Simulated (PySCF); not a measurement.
Gas-phase reaction: As + H2 = AsH2

Method: PySCF energies plus ideal-gas RRHO corrections (1 bar). † marks an energy on the PBE0/def2-TZVP geometry and frequencies; other levels use their own. CCSD(T) freezes the core. 6-31G* has spherical d functions here. Open shells (unrestricted): As (multiplicity 4), AsH2 (multiplicity 2); the rest are closed-shell singlets. B3LYP is the form with VWN-RPA correlation. As: all electrons, no relativistic terms. AsH2: computed as isolated molecules; such fragments, hydroxides, amides, oligomers or adducts are transient or little studied in the gas. CCSD(T) isn't extrapolated to the basis-set limit; its ΔH°(298 K) is -100.0 kJ in def2-SVP and -119.0 kJ in def2-TZVPP. The harmonic model lacks anharmonicity and excited electronic states, which grow with temperature; levels with a mode under 35 cm⁻¹ are left out.

ΔH° and ΔS° at 298 K: B3LYP/def2-TZVP† -143 kJ, -79 J/K; BLYP/def2-TZVP† -145 kJ, -79 J/K; CCSD(T)/def2-SVP† -100 kJ, -79 J/K; CCSD(T)/def2-TZVPP† -119 kJ, -79 J/K; HF/6-31G* -32 kJ, -79 J/K.

With the heat capacities included, give log10 K (1 bar) at 600, 1200, 1400, 1600, 2000 K from B3LYP/def2-TZVP†, BLYP/def2-TZVP†, CCSD(T)/def2-SVP†, CCSD(T)/def2-TZVPP†, HF/6-31G*.


```tsv
T (K)	B3LYP/def2-TZVP†	BLYP/def2-TZVP†	CCSD(T)/def2-SVP†	CCSD(T)/def2-TZVPP†	HF/6-31G*
600	8.2	8.3	4.4	6.1	-1.5
1200	1.7	1.8	-0.1	0.7	-3.1
1400	0.8	0.9	-0.8	-0.1	-3.4
1600	0.1	0.2	-1.3	-0.7	-3.5
2000	-0.9	-0.8	-2.0	-1.5	-3.8
```
